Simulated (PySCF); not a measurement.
Gas-phase reaction: InBr3 + H2 ⇌ InBr + 2 HBr

Computed with PySCF (xtb for GFN2) and rigid-rotor harmonic-oscillator thermochemistry at 1 bar. † marks an energy on the PBE0/def2-TZVP geometry and frequencies; other levels use their own. All species are closed-shell singlets. In: scalar-relativistic def2 core potential, no spin-orbit coupling. Br: all electrons, no relativistic terms.

r2SCAN/def2-TZVP† gives ΔH°(298 K) = 163 kJ.

Problem. What do GFN2-xTB, PBE0/def2-TZVP, LDA/def2-TZVP† give?

Solution. GFN2-xTB: 93 kJ; PBE0/def2-TZVP: 147 kJ; LDA/def2-TZVP†: 151 kJ. For scale, ΔH°(298 K) is 163 kJ at this level, 157 kJ at ωB97M-V/def2-TZVP†, and runs from 93 to 180 kJ over the 18 levels computed.
